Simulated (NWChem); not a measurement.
CH$_{3}$FSSe; SMILES CS[Se]F

```xyz
7

Se     0.3774    -0.7821     0.1587
F     -1.1995    -1.5002    -0.3165
S      0.2549     1.2395    -0.6043
C     -0.6229     2.1840     0.7109
H     -1.6391     1.8056     0.8321
H     -0.6591     3.2226     0.3671
H     -0.0797     2.1297     1.6561
```
Atoms are numbered in this order, from 1.

Program: NWChem. Medium grid unless said otherwise, to which SCAN and Minnesota functionals are sensitive. The geometry was optimised at B3LYP/6-31G* (spherical d). Total energies of different functionals are on different scales.

| level | energy (Ha) | highest occupied level (eV) | orbital gap (eV) | dipole (D) |
|---|---|---|---|---|
| B3LYP/def2-SVP | -2939.0087 | -6.56 | 4.87 | 2.69 |
| PBE/def2-SVP | -2938.2846 | -5.49 | 3.07 | 2.54 |
| PW6B95/def2-SVP | -2940.5178 | -6.94 | 5.52 | 2.75 |
| Hartree-Fock/def2-SVP | -2935.8629 | -9.88 | 12.22 | 3.20 |
| SCAN/def2-SVP | -2939.1480 | -5.88 | 3.43 | 2.71 |
| M06/def2-SVP | -2938.8010 | -6.96 | 5.50 | 2.83 |
| LC-BLYP (range parameter 0.33 per bohr)/def2-SVP | -2938.1346 | [?] | [?] | 2.65 |

**Question.** What belongs in the gaps?

**Answer.** 
- LC-BLYP (range parameter 0.33 per bohr)/def2-SVP, highest occupied level (eV): -9.03
- LC-BLYP (range parameter 0.33 per bohr)/def2-SVP, orbital gap (eV): 9.69
